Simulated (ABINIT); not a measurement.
ABINIT run on NiSi₂ (I4mm, 3 atoms in the cell): self-consistent single point.

Method: PBE, PAW (JTH v2.0 PBE PAW) (plane waves; ABINIT).

```xyz
3
Lattice="0.0000 2.6969 2.6969 2.6969 0.0000 2.6969 2.6969 2.6969 0.0000" Properties=species:S:1:pos:R:3 pbc="T T T"
Si     1.3484     1.3484     1.3484
Si     4.0453     4.0453     4.0453
Ni     0.0000     0.0000     0.0500
```

Reference input (self-consistent single point, DFT, PBE, plane waves, PAW (JTH v2.0 PBE PAW)): pseudos = [Si.GGA_PBE-JTH.xml, Ni.GGA_PBE-JTH.xml]; ecut = 30 Ha; pawecutdg = 60 Ha; pawxcdev = 0; ixc = 11; occopt = 7; tsmear = 0.00367493 Ha; ngkpt = 5 5 5; nshiftk = 1; shiftk = 0 0 0; potentials = JTH v2.0 PBE PAW; nband = 18. This run's input differs from it in these lines:

```diff
@@ -21,6 +21,6 @@
 occopt 7
-tsmear 0.00367493
+tsmear 0.00183747
 nband 18
 kptopt 1
-ngkpt 5 5 5
+ngkpt 10 10 10
 nshiftk 1
```

Log, with long lists cut:

```
--- !BeginCycle
solver: {iscf: 17, nstep: 50, nline: 4, wfoptalg: 10, }
tolerances: {tolvrs: 1.00E-11, }
...

     iter   Etot(hartree)      deltaE(h)  residm     nres2
 ETOT  1  -175.82384609349    -1.758E+02 7.482E+00 3.857E+01
 ETOT  2  -178.96429378118    -3.140E+00 2.560E-01 9.725E+01
 ETOT  3  -178.89912441568     6.517E-02 1.091E-01 5.447E+01
 ETOT  4  -178.87600173019     2.312E-02 6.987E-02 6.753E+00
 ETOT  5  -178.86986165481     6.140E-03 1.495E-02 2.094E+00
   [... 28 lines left out ...]
 ETOT 34  -178.86974249329    -8.811E-13 3.553E-06 4.633E-09
 ETOT 35  -178.86974249329     1.052E-12 1.908E-06 1.446E-09
 ETOT 36  -178.86974249329    -5.684E-13 2.904E-06 3.119E-11
 ETOT 37  -178.86974249329    -1.421E-13 1.564E-06 1.784E-12
 At SCF step   37       nres2   =  1.78E-12 < tolvrs=  1.00E-11 =>converged.

 Cartesian components of stress tensor (hartree/bohr^3)
  sigma(1 1)= -4.03905437E-05  sigma(3 2)=  0.00000000E+00
  sigma(2 2)= -4.03905437E-05  sigma(3 1)=  0.00000000E+00
  sigma(3 3)= -3.50075477E-05  sigma(2 1)=  0.00000000E+00

 ----iterations are completed or convergence reached----

 reduced coordinates (array xred) for    3 atoms
       0.250000000000      0.250000000000      0.250000000000
       0.750000000000      0.750000000000      0.750000000000
       0.009270000000      0.009270000000      0.990730000000
 cartesian forces (eV/Angstrom) at end:
    1      0.00000000000000    -0.00000000000000     0.26292637688874
    2     -0.00000000000000     0.00000000000000     0.26292637688874
   [... lines left out ...]
 Fermi (or HOMO) energy (eV) =  10.61958   Average Vxc (eV)= -11.68947
   [... lines left out ...]
'-kT*entropy'       : -6.23806874913214E-05
total_energy        : -1.78869742392722E+02
total_energy_eV     : -4.86729322118767E+03
...

-Cartesian components of stress tensor (GPa)         [Pressure=  1.1355E+00 GPa]
- sigma(1 1)= -1.18833062E+00  sigma(3 2)=  0.00000000E+00
- sigma(2 2)= -1.18833062E+00  sigma(3 1)=  0.00000000E+00
- sigma(3 3)= -1.02995744E+00  sigma(2 1)=  0.00000000E+00

 Calculation completed.
```

The run converged in 37 iterations. Against the reference run the free energy falls by 13.8 meV/atom, the pressure goes from 1.65 to 1.14 GPa and the largest force goes from 0.541 to 0.526 eV/Å.

The starting cell has typed, rounded lattice constants, without a prior relaxation at this level. Its lattice was rescaled by up to half a per cent. One atom was moved a little off its site on purpose. Spin polarisation is off.

Cost on one core of a shared machine: roughly 10 min.
